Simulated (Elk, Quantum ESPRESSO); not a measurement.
A Quantum ESPRESSO input for a self-consistent single point of LuPd (P1, 2 atoms in the cell) (DFT, LDA (PZ), plane waves, PSlibrary PAW (LDA) pseudopotentials):

```fortran
&control
 calculation = 'scf'
 prefix = 'scf'
 outdir = './work'
 pseudo_dir = './'
 tprnfor = .true.
 tstress = .true.
/
&system
 ibrav = 0
 nat = 2
 ntyp = 2
 ecutwfc = 50
 ecutrho = 600
 occupations = 'smearing'
 smearing = 'gauss'
 degauss = 0.0099958
/
&electrons
 conv_thr = 1.0d-10
 mixing_beta = 0.5
/
ATOMIC_SPECIES
Lu   174.9668  Lu.pz-spdn-kjpaw_psl.1.0.0.UPF
Pd   106.4200  Pd.pz-n-kjpaw_psl.1.0.0.UPF
ATOMIC_POSITIONS crystal
Lu    0.0033420000    0.0059420000    0.0005050000
Pd    0.4966580000    0.4940580000    0.4994950000
K_POINTS automatic
7 7 7  0 0 0
CELL_PARAMETERS angstrom
   3.4096300000     0.0000000000     0.0000000000
   0.0000000000     3.4096300000     0.0000000000
   0.0000000000     0.0000000000     3.4096300000
```

Task: Give the Elk input for the same structure, mesh, smearing and functional.

Result: This is the input that was run; spellings and numerical settings could be chosen otherwise.

```
tasks
  0

tforce
  .true.

rgkmax
  7.5

gmaxvr
  18.0

lmaxapw
  10

lmaxo
  8

nxlo
  2

lorbcnd
  .true.

lradstp
  2

nrmtscf
  2.0

lmaxi
  4

stype
  0

swidth
  0.00499791

maxscl
  100

avec
    6.4432668863    0.0000000000    0.0000000000
    0.0000000000    6.4432668863    0.0000000000
    0.0000000000    0.0000000000    6.4432668863

atoms
  2
  'Lu.in'
  1
  0.0033420000  0.0059420000  0.0005050000    0.0 0.0 0.0
  'Pd.in'
  1
  0.4966580000  0.4940580000  0.4994950000    0.0 0.0 0.0

ngridk
  7 7 7
```

Basis, cutoffs, solver keys and any potentials are the target program's own. This input uses DFT, LDA (PW92), all-electron FP-LAPW, Elk's shipped species files, APW+lo basis with extra local orbitals. LDA parametrisations can differ slightly between programs.

The starting cell comes from a database of computed structures (which also holds hypothetical and non-ambient phases and stackings), without a prior relaxation at this level. Its atoms were displaced at random from the sites of space group no. 221.
